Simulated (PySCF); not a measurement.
Gas-phase reaction: 2 InCl + 6 H ⇌ 2 InH3 + Cl2

Computed with PySCF and rigid-rotor harmonic-oscillator thermochemistry at 1 bar. † marks an energy on the PBE0/def2-TZVP geometry and frequencies. CCSD(T) freezes the core. Open shells (unrestricted): H (multiplicity 2); the rest are closed-shell singlets. B3LYP is the form with VWN-RPA correlation. In: scalar-relativistic def2 core potential, no spin-orbit coupling. InH3: computed as isolated molecules; such fragments, hydroxides, amides, oligomers or adducts are transient or little studied in the gas. CCSD(T) isn't extrapolated to the basis-set limit.

| level | ΔH°(298 K), kJ |
|---|---|
| B3LYP/def2-TZVP† | -734 |
| CCSD(T)/def2-SVP† | … |
| HF/def2-TZVP† | -430 |
| M06-2X/def2-TZVP† | -704 |
| PBE/def2-TZVP† | … |
| PBE0/def2-SVP† | -678 |
| LDA/def2-TZVP† | … |
| ωB97M-V/def2-TZVP† | … |
| ωB97X-V/def2-TZVP† | -775 |

**Question.** Some entries are withheld; supply them.

**Answer.** 
- CCSD(T)/def2-SVP†, ΔH°(298 K), kJ: -694
- PBE/def2-TZVP†, ΔH°(298 K), kJ: -698
- LDA/def2-TZVP†, ΔH°(298 K), kJ: -886
- ωB97M-V/def2-TZVP†, ΔH°(298 K), kJ: -773
